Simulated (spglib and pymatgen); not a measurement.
**TbZnSi in P-6m2**

Space group P-6m2 (No. 187); a = 4.0857 Å, b = 4.0857 Å, c = 4.0774 Å, α = 90.00°, β = 90.00°, γ = 120.00°

| atom | site | symmetry | x | y | z |
|---|---|---|---|---|---|
| Tb | 1e | -6m2 | 0.6667 | 0.3333 | 0.0000 |
| Zn | 1b | -6m2 | 0.0000 | 0.0000 | 0.5000 |
| Si | 1d | -6m2 | 0.3333 | 0.6667 | 0.5000 |

Task: How many optical modes are there at Γ, of which symmetry, and which show in IR and Raman spectra?

Result: Point group -6m2, 3 atoms in the primitive cell, 9 modes. Γ = 3E' + 3A2''. Acoustic: E' + A2''. IR active: 2E' + 2A2''. Raman active: 2E'. Silent: none. (Labels as in phonopy's character tables, standard setting.)

Coordinates from mp-1217402 of the Materials Project (computed, not measured). (spglib and pymatgen; tolerance 0.01 Å.)
